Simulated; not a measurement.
# KSrBiWO6 (F-43m): how G0W0 depends on its starting point

One-shot GW is not self-consistent; how far does the start matter for KSrBiWO6 (F-43m)?

Main program and level: unnamed code; G0W0 on several functionals, plane waves, PAW.

## Step 1: The structure

The structure is cubic, space group F-43m (No. 216). The conventional cell has a = 8.545 Å, b = 8.545 Å, c = 8.545 Å, α = 90.00°, β = 90.00°, γ = 90.00°. K has 12 O at 3.03 Å nearest. Nearest to Sr lie 12 O at 3.03 Å. Bi has 6 O at 2.34 Å nearest. W has 6 O at 1.94 Å nearest. O has 1 W at 1.94 Å and 1 Bi at 2.34 Å and 2 K at 3.03 Å and 2 Sr at 3.03 Å nearest. Farther neighbours and most contacts between anions are not listed.

Structure file:

```cif
data_structure
_symmetry_space_group_name_H-M 'P 1'
_symmetry_Int_Tables_number 1
_cell_length_a 6.0421
_cell_length_b 6.0421
_cell_length_c 6.0421
_cell_angle_alpha 60.000
_cell_angle_beta 60.000
_cell_angle_gamma 60.000
_cell_volume 155.97
loop_
_atom_site_label
_atom_site_type_symbol
_atom_site_fract_x
_atom_site_fract_y
_atom_site_fract_z
_atom_site_occupancy
K1 K 0.25000 0.25000 0.25000 1
Sr2 Sr 0.75000 0.75000 0.75000 1
Bi3 Bi 0.00000 0.00000 0.00000 1
W4 W 0.50000 0.50000 0.50000 1
O5 O 0.72648 0.27352 0.27352 1
O6 O 0.27352 0.72648 0.72648 1
O7 O 0.72648 0.72648 0.27352 1
O8 O 0.27352 0.27352 0.72648 1
O9 O 0.27352 0.72648 0.27352 1
O10 O 0.72648 0.27352 0.72648 1
```

The cell is the Materials Project's (PBE, PBE+U or r2SCAN) relaxed one; the ions were relaxed with PBE or PBE+U in the database cell. Spin-orbit coupling is left out unless a step names it.

## Step 2: G0W0 on PBE

G0W0 replaces the xc potential by the self-energy, built once from these orbitals. Only a window of levels is corrected, while the sums run over the empty bands that the input names. This step takes PAW set soft_1 files.

This step: G0W0 on PBE, plane waves, PAW; PAW set soft_1.

input.yaml

```yaml
crystal:
  lattice:
    - [0.0, 4.27241772, 4.27241772]
    - [4.27241772, 0.0, 4.27241772]
    - [4.27241772, 4.27241772, 0.0]
  atoms:
    - { symbol: K, position: [0.25, 0.25, 0.25] }
    - { symbol: Sr, position: [0.75, 0.75, 0.75] }
    - { symbol: Bi, position: [0.0, 0.0, 0.0] }
    - { symbol: W, position: [0.5, 0.5, 0.5] }
    - { symbol: O, position: [0.7264775472, 0.2735224528, 0.2735224528] }
    - { symbol: O, position: [0.2735224528, 0.7264775472, 0.7264775472] }
    - { symbol: O, position: [0.7264775472, 0.7264775472, 0.2735224528] }
    - { symbol: O, position: [0.2735224528, 0.2735224528, 0.7264775472] }
    - { symbol: O, position: [0.2735224528, 0.7264775472, 0.2735224528] }
    - { symbol: O, position: [0.7264775472, 0.2735224528, 0.7264775472] }
kpoints:
  mp_grid: { grid: [4, 4, 4] }
hamiltonian:
  xc: pbe
  pseudopotentials: { kind: paw, paw: { folder: soft_1 } }
scf:
  occupations: { method: fixed }
gw:
  n_empty_bands: 855
  ecut_chi: 180.0
  qp_bands: [v3, c3]
  qp_kpoints: band_edges
  screening: { model: contour_deformation }
```

The run is started by

```bash
> dft run input.yaml --threads 2 --pin off --max-ram 92160MiB --backend cuda --events-out ev --progress --plain --runs-dir out --devices 1 --max-vram 13GiB
```

Numbers of over 12 decimals in the logs are rounded to 6 here.

The log of the run:

```text
GPUs: using 1 of 1 available (devices: 1).
Engine: dft, x86_64-unknown-linux-gnu
Pseudopotentials: kind: paw
Pseudopotential: K, paw, valence charge 9, recommended cutoff 420 eV (normal), soft_1/K.paw
Pseudopotential: Sr, paw, valence charge 10, recommended cutoff 420 eV (normal), soft_1/Sr.paw
Pseudopotential: Bi, paw, valence charge 15, recommended cutoff 420 eV (normal), soft_1/Bi.paw
Pseudopotential: W, paw, valence charge 14, recommended cutoff 420 eV (normal), soft_1/W.paw
Pseudopotential: O, paw, valence charge 6, recommended cutoff 420 eV (normal), soft_1/O.paw
Functional definition: PBE
  parameter kappa = 0.804
  parameter beta = 0.066725
  exchange = pbe_x(kappa = kappa, mu = beta*pi^2/3)
  correlation = pbe_c(beta = beta)
device memory: the entry about to start is reckoned to put 2.6 GiB on a device that reports 57.5 GiB free (of which the cap on the GPU budget leaves the run 13.0 GiB)
GPU FFT provider: cuFFT
GPU libraries: cuBLAS 13.8.2, cuFFT 12.4.0, cuSOLVER 12.3.4
Crystal: 10 atoms, lattice volume = 155.974 Å³
Basis set: ecut = 420 eV, 3071 PW (Γ)
Bands: 52, of which v1, the nominal top of the filled ones, is band 42 counted from 1 (41 counted from 0)
Symmetry: 24 space group operations
Space group: F-43m (ITA 216), of the structure as read, at distance tolerance 5.4e-5 Å
k-points: 8 of 64 (time reversal used)
Non-local potential: K, projectors of the file, l = 0: 3, l = 1: 2, l = 2: 2
Non-local potential: Sr, projectors of the file, l = 0: 3, l = 1: 2, l = 2: 2
Non-local potential: Bi, projectors of the file, l = 0: 2, l = 1: 2, l = 2: 2, l = 3: 1
Non-local potential: W, projectors of the file, l = 0: 3, l = 1: 2, l = 2: 2, l = 3: 1
Non-local potential: O, projectors of the file, l = 0: 2, l = 1: 2, l = 2: 1
PAW form: soft (Blöchl's): semilocal exchange-correlation on the pseudo side does not see the compensation charge
PAW one-centre angular grid: K, 110 points (default); XC on 64 Gauss nodes
PAW one-centre angular grid: Sr, 110 points (default); XC on 64 Gauss nodes
PAW one-centre angular grid: Bi, 590 points (default); XC on 64 Gauss nodes
PAW one-centre angular grid: W, 590 points (default); XC on 64 Gauss nodes
PAW one-centre angular grid: O, 110 points (default); XC on 64 Gauss nodes
Initial density: superposition of atomic densities (chi_scale 0.1, normalization cell, long waves kept (reshape's long-wave potential 0.02 eV rms))
Initial wavefunctions: pseudopotential atomic-orbital guess
GPU buffer pool allocated for 91125 grid points (all kernels)
GPU transforms: local potential and band sums: pruned to the plane-wave sphere, on 45×45×45
Functional: x = pbe(κ = 0.804, μ = 0.219515), c = pbe(β = 0.066725)
SCF iter   1: F=—  HF=-31281.520705 eV  |F-HF|=—  |Δ(HF+E_count)|=         —  Δρ=7.11e-2  dr2=1.51e1  ethr=3.10e-3  ⟨swp⟩=6.4  Hψ=1601  notcnv=0  defer=40
preconditioner: auto → Resta (q_TF=auto, 2.461 Å⁻¹)  ε∞=3.8  [insulator: Δε(μ)=2.799 eV  Ē_g=15.193 eV  n_scr=50 (ndim 8)  ℏωp=25.2 eV  f_vac=0.000  ε∞_Penn≈3.8]
SCF iter   2: F=—  HF=-31277.848711 eV  |F-HF|=—  |Δ(HF+E_count)|=    3.67e0  Δρ=3.26e-2  dr2=1.54e0  ethr=3.10e-3  ⟨swp⟩=4.0  Hψ=923  notcnv=0  defer=57
SCF iter   3: F=—  HF=-31277.508978 eV  |F-HF|=—  |Δ(HF+E_count)|=   3.40e-1  Δρ=1.47e-2  dr2=4.24e-1  ethr=1.83e-3  ⟨swp⟩=2.8  Hψ=732  notcnv=0  defer=59
SCF iter   4: F=—  HF=-31277.448243 eV  |F-HF|=—  |Δ(HF+E_count)|=   6.07e-2  Δρ=6.41e-3  dr2=6.38e-2  ethr=5.05e-4  ⟨swp⟩=2.1  Hψ=725  notcnv=0  defer=58
SCF iter   5: F=—  HF=-31277.449551 eV  |F-HF|=—  |Δ(HF+E_count)|=   1.31e-3  Δρ=1.74e-3  dr2=4.93e-3  ethr=7.60e-5  ⟨swp⟩=2.9  Hψ=632  notcnv=0  defer=59
SCF iter   6: F=—  HF=-31277.451196 eV  |F-HF|=—  |Δ(HF+E_count)|=   1.65e-3  Δρ=5.87e-4  dr2=1.03e-3  ethr=5.87e-6  ⟨swp⟩=3.0  Hψ=733  notcnv=0  defer=59
SCF iter   7: F=—  HF=-31277.451114 eV  |F-HF|=—  |Δ(HF+E_count)|=   8.20e-5  Δρ=1.81e-4  dr2=8.58e-5  ethr=1.22e-6  ⟨swp⟩=2.0  Hψ=562  notcnv=0  defer=59
SCF iter   8: F=—  HF=-31277.451107 eV  |F-HF|=—  |Δ(HF+E_count)|=   7.11e-6  Δρ=8.72e-5  dr2=2.06e-5  ethr=1.02e-7  ⟨swp⟩=2.5  Hψ=611  notcnv=0  defer=54
SCF iter   9: F=—  HF=-31277.451104 eV  |F-HF|=—  |Δ(HF+E_count)|=   3.18e-6  Δρ=7.09e-6  dr2=1.51e-7  ethr=2.45e-8  ⟨swp⟩=2.1  Hψ=540  notcnv=0  defer=54
SCF iter  10: F=-31277.451104 eV  HF=-31277.451104 eV  |F-HF|=1.71e-9  |Δ(HF+E_count)|=   1.03e-8  Δρ=1.64e-6  dr2=6.81e-9  ethr=1.19e-10  ⟨swp⟩=13.2  Hψ=1794  notcnv=0
SCF 1 converged in 10 iterations: F = -31277.451104 eV  dr2 = 6.81e-9
  greatest PAW one-centre occupation: 1.000 electrons in one spin orbital (limit 2), on the W atom at site 3 (counted from 0), in its partial waves of l = 0
device memory: the entry about to start is reckoned to put 3.2 GiB on a device that reports 57.5 GiB free (of which the cap on the GPU budget leaves the run 13.0 GiB)
NSCF: frozen V_eff on 8 k-points
the band table was solved once the SCF had ended and its energy, with any forces and stress, was formed, with the checks that follow a solve (1730 applications of the Hamiltonian). They found nothing against the state; the energy, forces and stress were not computed again (output.eigenvalues in the input reference)
device memory: the entry about to start is reckoned to put 7.0 GiB on a device that reports 57.5 GiB free (of which the cap on the GPU budget leaves the run 13.0 GiB)
NSCF: frozen V_eff on 8 k-points
G₀W₀ screening: q 1/8
[... further progress lines ...]
device memory: the entry about to start is reckoned to put 1.1 GiB on a device that reports 28.2 GiB free (of which the cap on the GPU budget leaves the run 13.0 GiB)
NSCF: frozen V_eff on 1 k-points
SCF converged after 10 iterations
Free energy (F): -31277.451104 eV
Harris-Foulkes:  -31277.451104 eV  (|F-HF|=1.71e-9)
Internal energy: -31277.451104 eV  (E = F + TS)
E sigma→0 (E₀):  -31277.451104 eV
Fermi energy:    8.550907 eV
--- Per-component energies (eV) ---
  E_band       = -530.805047
  E_kinetic    = 2159.990697
  E_local      = -5783.473109  (includes V_loc(G=0)·N_el)
  E_nonlocal   = 943.413948
  E_hartree    = 2079.865990
  E_xc         = -1160.916966
  E_vxc        = -1232.393735  (∫ρ·V_xc dr)
  E_paw        = -23682.609111  (= ΣΔE_a)
  E_vpaw       = -778.082562  (= ΣTr[D̂ρ^β])
  E_aug_tail   = 0.004832  (compensation charges beyond the density's cutoff)
  E_ewald      = -5833.727384
  E_smearing   = -0.000000  (= −TS)
  E_closure    = 0.000000  (closes the sum)
  Σ components = -31277.451104   (vs F -31277.451104, Δ=0.00e0)
--- Band table (eV; the first three rows and the last of 8) ---
  k-point 0: bands = [... 38 lower, 6.7914, 7.6687, 7.6687, 7.6687, 10.9414, 10.9414, 10.9414, 12.5853, ... 6 higher]
  k-point 1: bands = [... 38 lower, 7.4221, 7.4221, 7.5589, 7.8577, 10.7856, 11.0454, 11.0454, 12.5595, ... 6 higher]
  k-point 2: bands = [... 38 lower, 7.0982, 7.0982, 7.4129, 8.5509, 10.5375, 11.0346, 11.0346, 12.5573, ... 6 higher]
  k-point 7: bands = [... 38 lower, 6.9462, 7.2872, 7.3684, 7.6058, 11.0975, 11.1263, 11.6772, 12.4992, ... 6 higher]
--- G₀W₀: contour deformation, 7 samples at zero and on the imaginary axis and 2 off it, 64 q-points, 855 empty bands' worth ---
  eigenvalues of the whole cell's RPA ε∞ on this k-mesh (on a slab, of 1 + 4πα/V) = 5.4224, 5.4224, 5.4224; static W/v taken at q = 0 is 0.184421
  bands read: the sum over 897 bands ends inside a degenerate multiplet in 2 slots, whose members it reads at an even weight; the widest, k=1: bands 897 to 898 (counted from 1) at 1/2 each
  gw.qp_kpoints: band_edges: 8 of 8 stored k-points solved, in 1 pass; an edge of the gap read off the rows below is read off those points alone
    ik  band        ε_KS         Σx   Σc(E_QP)       V_xc       Z   E_QP_lin       E_QP  E_QP is
     0    40      7.6687   -25.7541     4.6205   -20.5984  0.7080     7.1274     7.1335  root
     0    41      7.6687   -25.7541     4.6205   -20.5984  0.7080     7.1274     7.1335  root
     0    42      7.6687   -25.7541     4.6205   -20.5984  0.7080     7.1274     7.1335  root
     0    43     10.9414   -14.7983    -4.4710   -19.8607  0.7603    11.5383    11.5327  root
     0    44     10.9414   -14.7983    -4.4710   -19.8607  0.7603    11.5383    11.5327  root
     0    45     10.9414   -14.7983    -4.4710   -19.8607  0.7603    11.5383    11.5327  root
     1    40      7.4221   -25.3034     4.6161   -20.1260  0.7072     6.8537     6.8609  root
     1    41      7.5589   -25.6103     4.6596   -20.4001  0.7067     7.0016     7.0083  root
     1    42      7.8577   -24.9744     2.8593   -21.6309  0.7454     7.3698     7.3736  root
     1    43     10.7856   -14.3373    -4.2691   -19.1556  0.7671    11.3392    11.3348  root
     1    44     11.0454   -14.9343    -4.4219   -19.9630  0.7586    11.6580    11.6522  root
     1    45     11.0454   -14.9343    -4.4219   -19.9630  0.7586    11.6580    11.6522  root
     2    40      7.0982   -24.7357     4.5977   -19.5495  0.7053     6.5012     6.5097  root
     2    41      7.4129   -25.4199     4.7301   -20.1168  0.7047     6.8323     6.8399  root
     2    42      8.5509   -25.4442     2.6760   -22.3264  0.7517     8.1065     8.1092  root
     2    43     10.5375   -13.5689    -4.2187   -18.2945  0.7760    11.0479    11.0444  root
     2    44     11.0346   -14.5951    -4.3227   -19.5147  0.7634    11.6370    11.6316  root
     2    45     11.0346   -14.5951    -4.3227   -19.5147  0.7634    11.6370    11.6316  root
     3    40      7.3219   -25.2312     4.6678   -19.9869  0.7058     6.7377     6.7454  root
     3    41      7.6319   -25.4170     3.0680   -21.8482  0.7426     7.1269     7.1312  root
     3    42      7.6502   -25.7018     4.6213   -20.5428  0.7079     7.1063     7.1125  root
     3    43     10.8477   -14.3700    -4.5518   -19.4978  0.7642    11.4290    11.4238  root
     3    44     11.2294   -15.6504    -4.4202   -20.7110  0.7511    11.8766    11.8697  root
     3    45     11.2294   -15.6504    -4.4202   -20.7110  0.7511    11.8766    11.8697  root
[...]
6    44     11.6788   -16.7246    -4.7119   -22.1582  0.7357    12.4110    12.4004  root
     6    45     11.6788   -16.7246    -4.7119   -22.1582  0.7357    12.4110    12.4004  root
     7    40      7.2872   -25.1507     4.6342   -19.9366  0.7065     6.6995     6.7073  root
     7    41      7.3684   -25.2625     4.7011   -19.9859  0.7049     6.7852     6.7930  root
     7    42      7.6058   -25.6998     3.2544   -21.9488  0.7389     7.1050     7.1093  root
     7    43     11.0975   -14.9459    -4.5087   -20.0769  0.7573    11.7262    11.7199  root
     7    44     11.1263   -15.2596    -4.4419   -20.3232  0.7549    11.7543    11.7480  root
     7    45     11.6772   -16.7063    -4.7159   -22.1437  0.7358    12.4092    12.3986  root
```

The job ended after 47 s (1 × NVIDIA H100 80GB HBM3 (shared by 6 runs) with 2 threads of AMD EPYC 7R13 (Zen 3), shared host; peak memory 2.8 GiB).

The column dr2 measures how far the density is from self-consistency, as an energy; F and HF (Harris–Foulkes) agree once it is small.

Numbers from this step:

| Quantity | Value |
| --- | --- |
| bands summed | 897 |
| RPA ε∞ on this mesh (eigenvalues) | 5.422, 5.422, 5.422 |
| plane waves in the screening matrix | 869 |
| q-points in the mesh | 64 |
| G0W0 gap on the mesh | 2.935 eV |
| k of the valence top | 0, 0, -0.5 |
| k of the conduction bottom | 0, 0, -0.5 |
| starting gap on the mesh | 1.987 eV |
| Z at the valence top | 0.7517 |
| Z at the conduction bottom | 0.7760 |
| least direct G0W0 gap on the computed points | 2.935 eV |

The gap on the mesh goes from 1.99 eV to 2.94 eV, a correction of +0.95 eV. Between the two edge states, bare exchange in place of the xc potential would open the gap by 7.84 eV, and correlation takes back 6.89 eV.

(Continued in part 2 of 2.)

[Paths, hosts, dates, memory and timing lines, banners, echoed tables and standing remarks are left out of the program output.]

[Logs are printed without paths, hosts, clocks, repeated set-up lines and the standing remarks that a program may print on its own settings, such as how far it seeks lower states.]

[Runs of the session that timed out or met a known fault of the program may be left out.]

[Cells called generated may have been cut or substituted from an entry of the Crystallography Open Database or the Materials Project.]

[Hosts, paths, dates, database ids (printed as entryN), source tags and the programs' standing remarks are cut or masked in the printed files.]
